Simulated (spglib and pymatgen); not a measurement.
Space group Fm-3m (No. 225); a = 11.579 Å, b = 11.579 Å, c = 11.579 Å, α = 90.00°, β = 90.00°, γ = 90.00°

| atom | site | symmetry | x | y | z |
|---|---|---|---|---|---|
| Mg | 24e | 4m.m | 0.0000 | 0.0000 | 0.2032 |
| Si | 4b | m-3m | 0.5000 | 0.5000 | 0.5000 |
| Si | 24d | m.mm | 0.0000 | 0.2500 | 0.2500 |
| Cu | 32f | .3m | 0.3799 | 0.3799 | 0.3799 |
| Cu | 32f | .3m | 0.1680 | 0.1680 | 0.1680 |

Problem. What layers does a cut along (001) meet, and what is the surface unit cell?

Solution. Surface mesh 8.187 Å × 8.187 Å, angle 90.0°, area 67.03 Å². The stacking repeats (up to a lateral shift) every 5.789 Å. Layers (atoms within 0.1 Å grouped), per mesh:

```csv
layer,height (Å),atoms,gap to next (Å)
1,0.00,Mg4 Si3,1.39
2,1.39,Cu4,0.55
3,1.94,Cu4,0.41
4,2.35,Mg,0.54
5,2.89,Si4,0.54
6,3.44,Mg,0.41
7,3.84,Cu4,0.55
8,4.40,Cu4,1.39
```

Coordinates from mp-21612 of the Materials Project (computed, not measured). Worked out with spglib and pymatgen to 0.01 Å.
